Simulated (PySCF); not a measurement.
# Exercise with solution: entropy of an ideal gas

B(H)(OH)(SeH) (BH3OSe), SMILES OB[SeH].

Geometry optimised at PBE0-D3(BJ)/def2-TZVP. Other conformers were not sampled.

PBE0-D3(BJ)/def2-TZVP (PySCF) gives the harmonic wavenumbers 307, 331, 561, 583, 751, 854, 1003, 1150, 1356, 2420, 2653, 3874 cm⁻¹ and the rotational temperatures 2.2013, 0.1735, 0.1608 K. The molar mass is 108.80 g/mol, the symmetry number 1, the spin multiplicity 1.

Task: Work out the entropy at 298.15 K and 1 atm in the rigid-rotor, harmonic-oscillator model.

Result: 
Translation (Sackur–Tetrode at 1 atm): S = R[1.5 ln M + 2.5 ln T − 1.16487] = 167.2 J/(mol K).
Rotation: q = (√π/σ) T^1.5/√(θA θB θC) = 36800, S = R[ln q + 3/2] = 99.9 J/(mol K).
Vibration: with u = 1.4388 ν/T, each mode gives R[u/(e^u − 1) − ln(1 − e^−u)]:
```csv
ν (cm⁻¹),modes,u,S (J/(mol K))
307,1,1.48,5.77
331,1,1.60,5.25
561,1,2.71,2.18
583,1,2.81,2.01
751,1,3.62,1.05
854,1,4.12,0.70
1003,1,4.84,0.39
1150,1,5.55,0.21
1356,1,6.54,0.09
```
The stiffer modes add less than 0.005 each. Sum 17.7 J/(mol K).
Spin: R ln 1 = 0.0 J/(mol K).
Total 284.8 J/(mol K); the program's own thermochemistry gives 284.8. Translation makes up 59 % and vibration 6 %. Anharmonicity, hindered rotation and orbital degeneracy are left out.
